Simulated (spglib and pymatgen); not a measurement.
RbMgPO$_{4}$ in Pna2₁

Space group Pna2₁ (No. 33); a = 8.7970 Å, b = 9.2949 Å, c = 5.3862 Å, α = β = γ = 90.00°

| atom | site | symmetry | x | y | z |
|---|---|---|---|---|---|
| Rb | 4a | 1 | 0.4961 | 0.2153 | 0.2286 |
| Mg | 4a | 1 | 0.1821 | 0.0841 | 0.7474 |
| P | 4a | 1 | 0.2069 | 0.9197 | 0.2465 |
| O | 4a | 1 | 0.2311 | 0.4489 | 0.4842 |
| O | 4a | 1 | 0.0337 | 0.9166 | 0.2382 |
| O | 4a | 1 | 0.2349 | 0.2755 | 0.8453 |
| O | 4a | 1 | 0.2606 | 0.0399 | 0.4219 |

How many optical modes are there at Γ, of which symmetry, and which show in IR and Raman spectra?

Point group mm2, 28 atoms in the primitive cell, 84 modes. Γ = 21A1 + 21A2 + 21B1 + 21B2. Acoustic: A1 + B1 + B2. IR active: 20A1 + 20B1 + 20B2. Raman active: 20A1 + 21A2 + 20B1 + 20B2. Silent: none. (Labels as in phonopy's character tables, standard setting.)…

Coordinates from mp-975103 of the Materials Project (computed, not measured). By spglib and pymatgen, symprec 0.01 Å.
